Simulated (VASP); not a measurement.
# NbCd3: convergence with the k-mesh and smearing

A convergence test on NbCd3: the k-mesh and smearing. The atoms are off their equilibrium sites, so that forces can be compared too. The series runs use PBEsol. The k-mesh tried: 2 2 2; 3 3 3; 4 4 4; 5 5 5; 6 6 6; 8 8 8; 10 10 10. The smearing tried: ISMEAR = 0, SIGMA = 0.01; ISMEAR = 0, SIGMA = 0.05; ISMEAR = 0, SIGMA = 0.1; ISMEAR = 0, SIGMA = 0.2; ISMEAR = 0, SIGMA = 0.5; ISMEAR = 1, SIGMA = 0.01; ISMEAR = 1, SIGMA = 0.05; ISMEAR = 1, SIGMA = 0.1; ISMEAR = 1, SIGMA = 0.2; ISMEAR = 1, SIGMA = 0.5; ISMEAR = -5. The atoms of the start are displaced at random from the sites of a Pm-3m cell.

Program: VASP 6.6.1. Level of theory: PBEsol; plane waves and PAW (Nb_sv, Cd). Results are calculated unless marked as measured.

### 1. The starting structure

It takes space group P1 (No. 1, triclinic). Conventional cell: a = 4.215 Å, b = 4.215 Å, c = 4.215 Å, α = 90.00°, β = 90.00°, γ = 90.00°. Nb has 12 Cd at 2.88 to 3.08 Å nearest. Cd has 4 Nb at 2.91 to 3.05 Å and 8 Cd at 2.91 to 3.05 Å nearest. Cd has 4 Nb at 2.88 to 3.08 Å and 8 Cd at 2.92 to 3.04 Å nearest. Nearest to Cd lie 8 Cd at 2.91 to 3.05 Å and 4 Nb at 2.97 to 2.99 Å. Farther neighbours are not listed.

Coordinates:

```
Nb Cd
1.0
     4.21500    0.00000    0.00000
     0.00000    4.21500    0.00000
     0.00000    0.00000    4.21500
Nb Cd
1 3
Direct
  0.00919 0.99638 0.98110
  0.99183 0.50291 0.49874
  0.50175 0.99767 0.50851
  0.50896 0.49244 0.99268
```

### 2. K-mesh: 2 2 2

The sum over the zone converges with the mesh, fast for insulators and slowly for metals. PBEsol restores the gradient expansion of exchange and is tuned for the cells of solids.

INCAR

```
SYSTEM = NbCd3
PREC = Accurate
ENCUT = 400
EDIFF = 1E-06
NELM = 100
ISMEAR = -1
SIGMA = 0.05
LREAL = .FALSE.
ALGO = Normal
GGA = PS
NBANDS = 30
LASPH = .TRUE.
LORBIT = 11
LWAVE = .FALSE.
LCHARG = .FALSE.
NCORE = 4
ISIF = 2
```

POSCAR

```
NbCd3
1.0
    4.2150000000      0.0000000000      0.0000000000
    0.0000000000      4.2150000000      0.0000000000
    0.0000000000      0.0000000000      4.2150000000
Nb Cd
1 3
Direct
    0.0091940000     -0.0036150000     -0.0189030000
   -0.0081650000      0.5029060000      0.4987420000
    0.5017500000     -0.0023330000      0.5085070000
    0.5089570000      0.4924370000     -0.0073160000
```

KPOINTS

```
Automatic mesh
0
Gamma
2 2 2
0 0 0
```

PAW data sets: Nb_sv and Cd (PBE family, release 64).

Started as:

```sh
> mpirun -np 4 vasp_std
```

Output:

```text
[banner, memory and clock lines left out]
running    4 mpi-ranks, on    1 nodes
 distrk:  each k-point on    4 cores,    1 groups
 distr:  one band on    4 cores,    1 groups

 POSCAR found type information on POSCAR NbCd
 POSCAR found :  2 types and       4 ions
|                                                                             |
|               ----> ADVICE to this user running VASP <----                  |
|                                                                             |
|     You enforced a specific xc type in the INCAR file but a different       |
|     [... a line on the potential file left out ...]
|     I HOPE YOU KNOW WHAT YOU ARE DOING!                                     |
|                                                                             |

 LDA part: xc-table for (Slater+PW92), standard interpolation
 POSCAR, INCAR and KPOINTS ok, starting setup
 FFT: planning ... GRIDC
 FFT: planning ... GRID_SOFT
 FFT: planning ... GRID
 WAVECAR not read
 entering main loop
       N       E                     dE             d eps       ncg     rms          rms(c)
DAV:   1     0.385052670136E+03    0.38505E+03   -0.22777E+04   480   0.138E+03
DAV:   2     0.125364844928E+01   -0.38380E+03   -0.37343E+03   534   0.449E+02
DAV:   3    -0.146120025164E+02   -0.15866E+02   -0.15508E+02   738   0.887E+01
DAV:   4    -0.149859070572E+02   -0.37390E+00   -0.37127E+00   670   0.112E+01
DAV:   5    -0.149977800195E+02   -0.11873E-01   -0.11863E-01   710   0.168E+00    0.998E+00
DAV:   6    -0.142141682556E+02    0.78361E+00   -0.19844E+00   650   0.130E+01    0.637E+00
DAV:   7    -0.141179437381E+02    0.96225E-01   -0.28812E-01   560   0.385E+00    0.322E+00
DAV:   8    -0.141068799909E+02    0.11064E-01   -0.47523E-02   618   0.187E+00    0.494E-01
DAV:   9    -0.141063424697E+02    0.53752E-03   -0.33645E-03   674   0.441E-01    0.177E-01
DAV:  10    -0.141063604767E+02   -0.18007E-04   -0.44300E-04   686   0.140E-01    0.509E-02
DAV:  11    -0.141063557902E+02    0.46865E-05   -0.11984E-04   632   0.786E-02    0.183E-02
DAV:  12    -0.141063569163E+02   -0.11261E-05   -0.63157E-06   548   0.161E-02    0.689E-03
DAV:  13    -0.141063565439E+02    0.37238E-06   -0.84915E-07   408   0.495E-03
   1 F= -.14106357E+02 E0= -.14094780E+02  d E =-.231525E-01
```

It took 2.6 s on 4 MPI ranks of Intel Xeon 6975P-C (Granite Rapids), shared host; peak memory 0.42 GiB; 8.1 s of CPU time.

The logs omit lines about the potential files and the build; timing stands in the text.

Parts of OUTCAR (step 2):

```text
ion  position               nearest neighbor table
   1  0.009  0.996  0.981-   3 2.88   2 2.91   3 2.92   2 2.95   4 2.97   4 2.97   4 2.99   4 2.99
                             2 3.02   3 3.04   2 3.05   3 3.08
   2  0.992  0.503  0.499-   1 2.91   4 2.91   3 2.94   4 2.95   1 2.95   3 2.97   3 3.00   4 3.01
                             1 3.02   3 3.03   4 3.05   1 3.05
   3  0.502  0.998  0.509-   1 2.88   4 2.92   1 2.92   2 2.94   4 2.95   2 2.97   2 3.00   4 3.01
                             2 3.03   1 3.04   4 3.04   1 3.08
   4  0.509  0.492  0.993-   2 2.91   3 2.92   2 2.95   3 2.95   1 2.97   1 2.97   1 2.99   1 2.99
                             3 3.01   2 3.01   3 3.04   2 3.05

  LATTYP: Found a simple cubic cell.
 ALAT       =     4.2150000000

 Subroutine GETGRP returns: Found  1 space group operations
 (whereof  1 operations were pure point group operations)

The static configuration has the point symmetry C_1 .

 Found      8 irreducible k-points:

   k-points           NKPTS =      8   k-points in BZ     NKDIM =      8   number of bands    NBANDS=     30

   dimension x,y,z NGX =    28 NGY =   28 NGZ =   28
   dimension x,y,z NGXF=    56 NGYF=   56 NGZF=   56

   ENCUT  =  400.0 eV  29.40 Ry    5.42 a.u.   6.87  6.87  6.87*2*pi/ulx,y,z

   NELECT =      49.0000    total number of electrons

 k-points in reciprocal lattice and weights: Automatic mesh
   0.00000000  0.00000000  0.00000000       0.125
   0.50000000  0.00000000  0.00000000       0.125
   0.00000000  0.50000000  0.00000000       0.125
   0.00000000  0.00000000  0.50000000       0.125
   0.50000000  0.50000000  0.00000000       0.125
   0.00000000  0.50000000  0.50000000       0.125
   0.50000000  0.00000000  0.50000000       0.125
   0.50000000  0.50000000  0.50000000       0.125

 average (electrostatic) potential at core
       1 -83.2538       2 -36.4993       3 -36.5033       4 -36.5046

 E-fermi :   5.2607

 k-point     1 :       0.0000    0.0000    0.0000
  band No.  band energies     occupation
    ...
     20      -2.4150      2.00000
     21       4.1418      2.00000
     22       4.1760      2.00000
     23       5.2782      0.82722
     24       5.2832      0.77861
     25       5.3307      0.39581
     26       6.4444      0.00000
     27       6.4448      0.00000
     28       6.4480      0.00000
     29      10.6434      0.00000
    ...

 k-point     2 :       0.5000    0.0000    0.0000
  band No.  band energies     occupation
    ...
     20      -1.1532      2.00000
     21      -0.8399      2.00000
     22       4.2129      2.00000
     23       4.2248      2.00000
     24       4.3062      2.00000
     25       6.1908      0.00000
     26       6.3608      0.00000
     27       8.3383      0.00000
     28       9.3566      0.00000
     29       9.3687      0.00000
    ...

 k-point     3 :       0.0000    0.5000    0.0000
  band No.  band energies     occupation
    ...
     20      -1.1365      2.00000
     21      -0.8580      2.00000
     22       4.2165      2.00000
     23       4.2295      2.00000
     24       4.2989      2.00000
     25       6.1967      0.00000
     26       6.3503      0.00000
     27       8.3438      0.00000
     28       9.3611      0.00000
     29       9.3893      0.00000
    ...

  Total        0.7231753      0.7285522      0.1174577      0.0161331      0.0914427     -0.1237354
  in kB       15.4725341     15.5875728      2.5130400      0.3451715      1.9564406     -2.6473530
  external PRESSURE =      11.1910490 kB  Pullay stress =       0.0000000 kB

  energy-cutoff  :      400.00
  volume of cell :       74.88
      direct lattice vectors                 reciprocal lattice vectors
     4.215000000  0.000000000  0.000000000     0.237247924  0.000000000  0.000000000
     0.000000000  4.215000000  0.000000000     0.000000000  0.237247924  0.000000000
     0.000000000  0.000000000  4.215000000     0.000000000  0.000000000  0.237247924

 POSITION                                       TOTAL-FORCE (eV/Angst)
 -----------------------------------------------------------------------------------
      0.03875      4.19976      4.13532        -0.154228      0.050074      0.809308
      4.18058      2.11975      2.10220         0.347372     -0.146132     -0.429833
      2.11488      4.20517      2.14336        -0.012314     -0.001170     -0.649714
      2.14525      2.07562      4.18416        -0.180831      0.097228      0.270240
 -----------------------------------------------------------------------------------
    total drift:                               -0.000165      0.000245      0.000191

  FREE ENERGIE OF THE ION-ELECTRON SYSTEM (eV)
  ---------------------------------------------------
  free  energy   TOTEN  =       -14.1063565439 eV

  energy  without entropy=      -14.0832040071  energy(sigma->0) =      -14.09478028

 total charge
# of ion       s       p       d       tot
------------------------------------------
    1        2.114   5.970   2.509  10.593
    2        0.545   0.434   9.458  10.437
    3        0.546   0.435   9.458  10.439
    4        0.544   0.432   9.459  10.435
--------------------------------------------------
tot          3.749   7.271  30.884  41.904

[... 3 further parts left out ...]
```

This run has no spin polarisation. Its electron count is odd, so without a moment it is a metal by construction. The PAW data sets were made with PBE, which is usual practice but a small mismatch for other functionals.

This step gave:

```
electronic steps        : 13
electrons               : 49
bands                   : 30
irreducible k points    : 8
symmetry operations     : 1
free energy (TOTEN)     : -14.11 eV
energy at zero smearing : -14.09 eV
Fermi energy            : 5.261 eV
pressure                : 1.119 GPa
metallic                : yes
```

The series starts at -3.5237 eV an atom and 1.12 GPa, after 13 cycles in 2.6 s.

### 3. K-mesh: 3 3 3

Changes to INCAR since step 2:

```diff
@@ -15,3 +15,4 @@
 LCHARG = .FALSE.
-NCORE = 4
+KPAR = 2
+NCORE = 2
 ISIF = 2
```

POSCAR is that of step 2.

KPOINTS

```
Automatic mesh
0
Gamma
3 3 3
0 0 0
```

Started as:

```sh
> mpirun -np 4 vasp_std
```

Output:

```text
[banner, memory and clock lines left out]
running    4 mpi-ranks, on    1 nodes
[...]
[... a notice as in an earlier step ...]

 LDA part: xc-table for (Slater+PW92), standard interpolation
 POSCAR, INCAR and KPOINTS ok, starting setup
[...]
entering main loop
       N       E                     dE             d eps       ncg     rms          rms(c)
DAV:   1     0.394273109427E+03    0.39427E+03   -0.22806E+04   840   0.138E+03
DAV:   2     0.133951136018E+01   -0.39293E+03   -0.38316E+03   930   0.455E+02
DAV:   3    -0.145282532859E+02   -0.15868E+02   -0.15505E+02  1330   0.894E+01
DAV:   4    -0.149264157982E+02   -0.39816E+00   -0.39522E+00  1130   0.111E+01
[...]
DAV:  10    -0.139870722155E+02    0.71300E-05   -0.12083E-03   952   0.264E-01    0.599E-02
DAV:  11    -0.139870751660E+02   -0.29505E-05   -0.45075E-05  1184   0.584E-02    0.254E-02
DAV:  12    -0.139870747190E+02    0.44702E-06   -0.88470E-06   956   0.167E-02
   1 F= -.13987075E+02 E0= -.13968908E+02  d E =-.363326E-01
```

Run time: 3.6 s. Hardware: 4 MPI ranks; peak memory 0.54 GiB; 10 s of CPU time.

From OUTCAR (step 3):

```text
  Total        0.8487777      0.7524123      0.6290913      0.0077198      0.0754986     -0.1047855
  in kB       18.1598304     16.0980675     13.4595805      0.1651670      1.6153128     -2.2419149
  external PRESSURE =      15.9058261 kB  Pullay stress =       0.0000000 kB

 POSITION                                       TOTAL-FORCE (eV/Angst)
 -----------------------------------------------------------------------------------
      0.03875      4.19976      4.13532        -0.161112      0.048232      0.792007
      4.18058      2.11975      2.10220         0.329019     -0.133616     -0.410867
      2.11488      4.20517      2.14336        -0.006238     -0.001700     -0.614231
      2.14525      2.07562      4.18416        -0.161669      0.087084      0.233091
 -----------------------------------------------------------------------------------
    total drift:                               -0.000493      0.000153     -0.000329

  FREE ENERGIE OF THE ION-ELECTRON SYSTEM (eV)
  ---------------------------------------------------
  free  energy   TOTEN  =       -13.9870747190 eV

  energy  without entropy=      -13.9507421244  energy(sigma->0) =      -13.96890842

[... 1 part as in an earlier step ...]

[... 2 further parts left out ...]
[key lines of the parts left out:]
E-fermi :   5.2272
```

Against the run before the energy moves by +31.47 meV an atom and the pressure by +0.47 GPa, after 12 cycles in 3.6 s.

### 4. K-mesh: 4 4 4

Changes to INCAR since step 3:

```diff
@@ -15,4 +15,3 @@
 LCHARG = .FALSE.
-KPAR = 2
-NCORE = 2
+KPAR = 4
 ISIF = 2
```

POSCAR is that of step 3.

KPOINTS

```
Automatic mesh
0
Gamma
4 4 4
0 0 0
```

Started as:

```sh
> mpirun -np 4 vasp_std
```

Output:

```text
[banner, memory and clock lines left out]
running    4 mpi-ranks, on    1 nodes
[...]
[... a notice as in an earlier step ...]

 LDA part: xc-table for (Slater+PW92), standard interpolation
 POSCAR, INCAR and KPOINTS ok, starting setup
[...]
entering main loop
       N       E                     dE             d eps       ncg     rms          rms(c)
DAV:   1     0.397719019161E+03    0.39772E+03   -0.22809E+04  2160   0.138E+03
DAV:   2     0.232221804652E+01   -0.39540E+03   -0.38505E+03  2310   0.455E+02
DAV:   3    -0.145156715838E+02   -0.16838E+02   -0.16330E+02  3316   0.913E+01
DAV:   4    -0.150310691071E+02   -0.51540E+00   -0.51272E+00  3052   0.127E+01
[...]
DAV:  11    -0.140619332432E+02    0.21813E-04   -0.70614E-05  2980   0.673E-02    0.184E-02
DAV:  12    -0.140619334094E+02   -0.16620E-06   -0.12408E-05  2436   0.183E-02    0.475E-03
DAV:  13    -0.140619337358E+02   -0.32646E-06   -0.10250E-06  1596   0.870E-03
   1 F= -.14061934E+02 E0= -.14056220E+02  d E =-.114268E-01
```

Elapsed: 7.2 s, on 4 MPI ranks; peak memory 0.7 GiB.

OUTCAR, selected parts (step 4):

```text
  Total        0.7267148      0.6460275      0.6080427      0.0045583      0.0746223     -0.1065168
  in kB       15.5482612     13.8219355     13.0092408      0.0975261      1.5965635     -2.2789554
  external PRESSURE =      14.1264792 kB  Pullay stress =       0.0000000 kB

 POSITION                                       TOTAL-FORCE (eV/Angst)
 -----------------------------------------------------------------------------------
      0.03875      4.19976      4.13532        -0.173651      0.050012      0.813758
      4.18058      2.11975      2.10220         0.334816     -0.138189     -0.413535
      2.11488      4.20517      2.14336         0.000061     -0.002518     -0.625103
      2.14525      2.07562      4.18416        -0.161226      0.090695      0.224880
 -----------------------------------------------------------------------------------
    total drift:                               -0.000259      0.000250      0.000321

  FREE ENERGIE OF THE ION-ELECTRON SYSTEM (eV)
  ---------------------------------------------------
  free  energy   TOTEN  =       -14.0619337358 eV

  energy  without entropy=      -14.0505069732  energy(sigma->0) =      -14.05622035

[... 1 part as in an earlier step ...]

[... 2 further parts left out ...]
[key lines of the parts left out:]
E-fermi :   5.2865
```

Against the run before the energy moves by -21.83 meV an atom and the pressure by -0.18 GPa, after 13 cycles in 7.2 s.

### 5. K-mesh: 5 5 5

INCAR is that of step 4.

POSCAR is that of step 4.

KPOINTS

```
Automatic mesh
0
Gamma
5 5 5
0 0 0
```

Started as:

```sh
> mpirun -np 4 vasp_std
```

Output:

```text
[... set-up lines as in an earlier step ...]
 entering main loop
       N       E                     dE             d eps       ncg     rms          rms(c)
DAV:   1     0.397426703444E+03    0.39743E+03   -0.22765E+04  3780   0.138E+03
DAV:   2     0.235174288799E+01   -0.39507E+03   -0.38478E+03  4092   0.455E+02
DAV:   3    -0.144105131428E+02   -0.16762E+02   -0.16274E+02  5718   0.917E+01
DAV:   4    -0.149772240823E+02   -0.56671E+00   -0.56239E+00  5310   0.134E+01
[...]
DAV:  11    -0.140397479466E+02    0.68787E-05   -0.56459E-05  5092   0.575E-02    0.121E-02
DAV:  12    -0.140397495309E+02   -0.15843E-05   -0.73280E-06  3662   0.195E-02    0.782E-03
DAV:  13    -0.140397496206E+02   -0.89733E-07   -0.47802E-07  2416   0.595E-03
   1 F= -.14039750E+02 E0= -.14024150E+02  d E =-.311993E-01
```

It took 11 s on 4 MPI ranks; peak memory 0.82 GiB.

OUTCAR, selected parts (step 5):

```text
  Total        0.7874483      0.6997359      0.7356898      0.0021923      0.0728659     -0.0992849
  in kB       16.8476723     14.9710420     15.7402842      0.0469038      1.5589852     -2.1242271
  external PRESSURE =      15.8529995 kB  Pullay stress =       0.0000000 kB

 POSITION                                       TOTAL-FORCE (eV/Angst)
 -----------------------------------------------------------------------------------
      0.03875      4.19976      4.13532        -0.161259      0.049825      0.824594
      4.18058      2.11975      2.10220         0.324543     -0.136398     -0.426655
      2.11488      4.20517      2.14336        -0.002350     -0.001481     -0.636143
      2.14525      2.07562      4.18416        -0.160934      0.088053      0.238204
 -----------------------------------------------------------------------------------
    total drift:                               -0.000287      0.000238      0.000109

  FREE ENERGIE OF THE ION-ELECTRON SYSTEM (eV)
  ---------------------------------------------------
  free  energy   TOTEN  =       -14.0397496206 eV

  energy  without entropy=      -14.0085503477  energy(sigma->0) =      -14.02414998

[... 1 part as in an earlier step ...]

[... 2 further parts left out ...]
[key lines of the parts left out:]
E-fermi :   4.9419
```

Against the run before the energy moves by +8.02 meV an atom and the pressure by +0.17 GPa, after 13 cycles in 11 s.

### 6. K-mesh: 6 6 6

INCAR is that of step 5.

POSCAR is that of step 5.

KPOINTS

```
Automatic mesh
0
Gamma
6 6 6
0 0 0
```

Started as:

```sh
> mpirun -np 4 vasp_std
```

Output:

```text
[... set-up lines as in an earlier step ...]
 entering main loop
       N       E                     dE             d eps       ncg     rms          rms(c)
DAV:   1     0.396149372398E+03    0.39615E+03   -0.22759E+04  6720   0.138E+03
DAV:   2     0.207402963535E+01   -0.39408E+03   -0.38382E+03  7266   0.456E+02
DAV:   3    -0.144672957247E+02   -0.16541E+02   -0.16107E+02 10304   0.912E+01
DAV:   4    -0.149988389855E+02   -0.53154E+00   -0.52828E+00  9356   0.129E+01
[...]
DAV:  10    -0.140487712049E+02   -0.22798E-06   -0.67772E-04  7796   0.188E-01    0.362E-02
DAV:  11    -0.140487735809E+02   -0.23760E-05   -0.32023E-05  9112   0.463E-02    0.980E-03
DAV:  12    -0.140487741311E+02   -0.55018E-06   -0.36557E-06  6516   0.169E-02
   1 F= -.14048774E+02 E0= -.14038713E+02  d E =-.201219E-01
```

Elapsed: 17 s, on 4 MPI ranks; peak memory 1 GiB.

From OUTCAR (step 6):

```text
  Total        0.7397317      0.6493920      0.7007333      0.0020716      0.0720649     -0.1020188
  in kB       15.8267624     13.8939197     14.9923804      0.0443226      1.5418480     -2.1827195
  external PRESSURE =      14.9043542 kB  Pullay stress =       0.0000000 kB

 POSITION                                       TOTAL-FORCE (eV/Angst)
 -----------------------------------------------------------------------------------
      0.03875      4.19976      4.13532        -0.169358      0.050207      0.828110
      4.18058      2.11975      2.10220         0.331047     -0.138463     -0.423155
      2.11488      4.20517      2.14336        -0.000008     -0.001969     -0.636553
      2.14525      2.07562      4.18416        -0.161682      0.090226      0.231598
 -----------------------------------------------------------------------------------
    total drift:                               -0.000276      0.000200     -0.000543

  FREE ENERGIE OF THE ION-ELECTRON SYSTEM (eV)
  ---------------------------------------------------
  free  energy   TOTEN  =       -14.0487741311 eV

  energy  without entropy=      -14.0286522489  energy(sigma->0) =      -14.03871319

[... 1 part as in an earlier step ...]

[... 2 further parts left out ...]
[key lines of the parts left out:]
E-fermi :   5.1163
```

Against the run before the energy moves by -3.64 meV an atom and the pressure by -0.09 GPa, after 12 cycles in 17 s.

(Part 1 of 3 ends here.)

[Lines on the potential files, build, host, timing and source positions are cut from VASP's logs without a mark.]

[Logs are printed without paths, hosts, clocks, repeated set-up lines and the standing remarks that a program may print on its own settings, such as how far it seeks lower states.]

[Hosts, paths, dates, database ids (printed as entryN), source tags and the programs' standing remarks are cut or masked in the printed files.]

[A measured line is paired with the nearest computed mode of its activity, which favours agreement.]

[In band tables of VASP the shares of atoms and orbitals are scaled to a sum of 1 inside the atoms' spheres.]
